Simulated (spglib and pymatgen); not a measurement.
## YbIn₂Rh structure problem

YbIn2Rh: orthorhombic, a = 4.1686 Å, b = 10.2092 Å, c = 8.3557 Å, α = 90.00°, β = 90.00°, γ = 90.00°.

**Question.** Give the spacings of the planes (-1 3 0) and (103) and the angle between them.

**Answer.** d(-1 3 0) = 2.636 Å, d(103) = 2.316 Å, angle between normals 110.6°; both lie in the zone [3 1 -1].

**Question.** Give the spacings of the planes (-2 1 3) and (012) and the angle between them.

**Answer.** d(-2 1 3) = 1.647 Å, d(012) = 3.867 Å, angle between normals 52.5°; both lie in the zone [-1 4 -2].

**Question.** Compute d for (1 -2 2) and (2 -2 3) and their interplanar angle.

**Answer.** d(1 -2 2) = 2.555 Å, d(2 -2 3) = 1.586 Å, angle between normals 14.0°; both lie in the zone [-2 1 2].

Coordinates from mp-12813 of the Materials Project (computed, not measured). Worked out with spglib and pymatgen to 0.01 Å.
